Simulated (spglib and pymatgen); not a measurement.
# CuI in P4/nmm

Space group P4/nmm, origin choice 1 (No. 129); a = 4.0902 Å, b = 4.0902 Å, c = 6.5515 Å, α = 90.00°, β = 90.00°, γ = 90.00°

```csv
atom,site,symmetry,x,y,z
Cu,2a,-4m2,0.0000,0.0000,0.0000
I,2c,4mm,0.5000,0.0000,0.2570
```

Task: What layers does a cut along (101) meet, and what is the surface unit cell?

Result: Surface mesh 4.090 Å × 7.723 Å, angle 90.0°, area 31.59 Å². The stacking repeats (up to a lateral shift) every 3.470 Å. Layers (atoms within 0.1 Å grouped), per mesh:

| layer | height (Å) | atoms | gap to next (Å) |
|---|---|---|---|
| 1 | 0.00 | Cu | 0.87 |
| 2 | 0.87 | I2 | 0.87 |
| 3 | 1.73 | Cu | 1.73 |

Coordinates from mp-22863 of the Materials Project (computed, not measured). Analysis: spglib and pymatgen, 0.01 Å.
